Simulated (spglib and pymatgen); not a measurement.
LaAl$_{2}$Ag$_{3}$: hexagonal, a = 5.8082 Å, b = 5.8082 Å, c = 4.2653 Å, α = 90.00°, β = 90.00°, γ = 120.00°.

Task: Compute d for (-1 3 -2) and (2 -2 3) and their interplanar angle.

Result: d(-1 3 -2) = 1.419 Å, d(2 -2 3) = 1.238 Å, angle between normals 149.0°; both lie in the zone [5 -1 -4].

Task: Give the spacings of the planes (312) and (-2 0 3) and the angle between them.

Result: d(312) = 1.167 Å, d(-2 0 3) = 1.238 Å, angle between normals 85.6°; both lie in the zone [3 -13 2].

Task: Compute d for (0 -1 2) and (023) and their interplanar angle.

Result: d(0 -1 2) = 1.963 Å, d(023) = 1.238 Å, angle between normals 52.5°; both lie in the zone [-1 0 0].

The structure is the DFT-relaxed one (GGA, GGA+U or r2SCAN) of Materials Project entry mp-16766. (spglib and pymatgen; tolerance 0.01 Å.)
